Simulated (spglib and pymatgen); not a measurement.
CsCd₄As₃ in P4/mmm

Space group P4/mmm (No. 123); a = 4.542 Å, b = 4.542 Å, c = 10.948 Å, α = 90.00°, β = 90.00°, γ = 90.00°

```json
[
 {"atom": "Cs", "site": "1b", "symmetry": "4/mmm", "x": "0.0000", "y": "0.0000", "z": "0.5000"},
 {"atom": "Cd", "site": "4i", "symmetry": "2mm.", "x": "0.0000", "y": "0.5000", "z": "0.1612"},
 {"atom": "As", "site": "2h", "symmetry": "4mm", "x": "0.5000", "y": "0.5000", "z": "0.2969"},
 {"atom": "As", "site": "1a", "symmetry": "4/mmm", "x": "0.0000", "y": "0.0000", "z": "0.0000"}
]
```

Q: List all atoms of the conventional cell.

A: 8 atoms, in fractional coordinates:

```
atom       x       y       z
----  ------  ------  ------
Cs    0.0000  0.0000  0.5000
Cd    0.0000  0.5000  0.1612
Cd    0.0000  0.5000  0.8388
Cd    0.5000  0.0000  0.1612
Cd    0.5000  0.0000  0.8388
As    0.5000  0.5000  0.2969
As    0.5000  0.5000  0.7031
As    0.0000  0.0000  0.0000
```

Structure: Materials Project mp-1079080, relaxed with DFT. Worked out with spglib and pymatgen to 0.01 Å.
